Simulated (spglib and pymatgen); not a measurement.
**Mo$_{2}$SeS$_{3}$ in P3m1**

Space group P3m1 (No. 156); a = b = 3.217 Å, c = 35.195 Å, α = β = 90.00°, γ = 120.00°

```json
[
 {"atom": "Mo", "site": "1c", "symmetry": "3m.", "x": "0.6667", "y": "0.3333", "z": "0.0946"},
 {"atom": "Mo", "site": "1c", "symmetry": "3m.", "x": "0.6667", "y": "0.3333", "z": "0.4699"},
 {"atom": "Mo", "site": "1a", "symmetry": "3m.", "x": "0.0000", "y": "0.0000", "z": "0.2811"},
 {"atom": "Mo", "site": "1a", "symmetry": "3m.", "x": "0.0000", "y": "0.0000", "z": "0.6573"},
 {"atom": "Se", "site": "1a", "symmetry": "3m.", "x": "0.0000", "y": "0.0000", "z": "0.4219"},
 {"atom": "Se", "site": "1a", "symmetry": "3m.", "x": "0.0000", "y": "0.0000", "z": "0.5179"},
 {"atom": "S", "site": "1c", "symmetry": "3m.", "x": "0.6667", "y": "0.3333", "z": "0.3250"},
 {"atom": "S", "site": "1c", "symmetry": "3m.", "x": "0.6667", "y": "0.3333", "z": "0.7010"},
 {"atom": "S", "site": "1a", "symmetry": "3m.", "x": "0.0000", "y": "0.0000", "z": "0.0508"},
 {"atom": "S", "site": "1a", "symmetry": "3m.", "x": "0.0000", "y": "0.0000", "z": "0.1384"},
 {"atom": "S", "site": "1c", "symmetry": "3m.", "x": "0.6667", "y": "0.3333", "z": "0.2373"},
 {"atom": "S", "site": "1c", "symmetry": "3m.", "x": "0.6667", "y": "0.3333", "z": "0.6135"}
]
```

In the conventional cell, repeated periodically, the Se atom at (0.0000, 0.0000, 0.5179) of the first cell is removed; no atom relaxes.

What space group results, and how do the sites split?

Trigonal, point group 3m (order 6, from 6), Pearson symbol hP11. Geometry alone; nothing is said of energy. Sites in one of the equivalent settings:

Space group P3m1 (No. 156); a = b = 3.217 Å, c = 35.195 Å, α = β = 90.00°, γ = 120.00°

| atom | site | symmetry | x | y | z |
|---|---|---|---|---|---|
| Mo | 1c | 3m. | 0.6667 | 0.3333 | 0.0946 |
| Mo | 1c | 3m. | 0.6667 | 0.3333 | 0.4699 |
| Mo | 1a | 3m. | 0.0000 | 0.0000 | 0.2811 |
| Mo | 1a | 3m. | 0.0000 | 0.0000 | 0.6573 |
| Se | 1a | 3m. | 0.0000 | 0.0000 | 0.4219 |
| S | 1c | 3m. | 0.6667 | 0.3333 | 0.3250 |
| S | 1c | 3m. | 0.6667 | 0.3333 | 0.7010 |
| S | 1a | 3m. | 0.0000 | 0.0000 | 0.0508 |
| S | 1a | 3m. | 0.0000 | 0.0000 | 0.1384 |
| S | 1c | 3m. | 0.6667 | 0.3333 | 0.2373 |
| S | 1c | 3m. | 0.6667 | 0.3333 | 0.6135 |

The structure is the DFT-relaxed one (GGA, GGA+U or r2SCAN) of Materials Project entry mp-1027608. By spglib and pymatgen, symprec 0.01 Å.
